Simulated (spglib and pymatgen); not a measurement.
Space group P4/mmm (No. 123); a = b = 4.175 Å, c = 10.672 Å, α = β = γ = 90.00°

```
atom  site  symmetry       x       y       z
----  ----  --------  ------  ------  ------
Cs      1b     4/mmm  0.0000  0.0000  0.5000
Zn      4i      2mm.  0.0000  0.5000  0.1538
As      2h       4mm  0.5000  0.5000  0.2811
As      1a     4/mmm  0.0000  0.0000  0.0000
```

The cell is strained by -3 % along [100]; perpendicular directions and fractional coordinates are kept.

Problem. What space group results, and how do the sites split?

Solution. Orthorhombic, point group mmm (order 8, from 16), Pearson symbol oP8. (No energy is implied.) Sites in one of the equivalent settings:

Space group Pmmm (No. 47); a = 4.050 Å, b = 4.175 Å, c = 10.672 Å, α = 90.00°, β = 90.00°, γ = 90.00°

| atom | site | symmetry | x | y | z |
|---|---|---|---|---|---|
| Cs | 1c | mmm | 0.0000 | 0.0000 | 0.5000 |
| Zn | 2s | mm2 | 0.5000 | 0.0000 | 0.1538 |
| Zn | 2r | mm2 | 0.0000 | 0.5000 | 0.1538 |
| As | 2t | mm2 | 0.5000 | 0.5000 | 0.2811 |
| As | 1a | mmm | 0.0000 | 0.0000 | 0.0000 |

Structure: Materials Project mp-1084778, relaxed with DFT. Analysis: spglib and pymatgen, 0.01 Å.
